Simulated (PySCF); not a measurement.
Gas-phase reaction: 2 SiH₂Cl + SiH₂Cl₂ = 2 SiH₃ + SiCl₄

Computed with PySCF and rigid-rotor harmonic-oscillator thermochemistry at 1 bar. † marks an energy on the PBE0/def2-TZVP geometry and frequencies; other levels use their own. MP2 and CCSD(T) freeze the core. 6-31G* has spherical d functions here. Open shells (unrestricted): SiH₂Cl (multiplicity 2), SiH₃ (multiplicity 2); the rest are closed-shell singlets. B3LYP is the form with VWN-RPA correlation. SiH₂Cl: computed as isolated molecules; such fragments, hydroxides, amides, oligomers or adducts are transient or little studied in the gas. MP2 isn't extrapolated to the basis-set limit. CCSD(T) isn't extrapolated to the basis-set limit.

```csv
level,"ΔH°(298 K), kJ"
B3LYP/6-31G*,7
CCSD(T)/def2-SVP†,[?]
MP2/def2-TZVPP†,-17
PBE0/def2-QZVP†,0
ωB97M-V/def2-TZVP†,[?]
```

Some entries are withheld; supply them.


- CCSD(T)/def2-SVP†, ΔH°(298 K), kJ: -25
- ωB97M-V/def2-TZVP†, ΔH°(298 K), kJ: -10
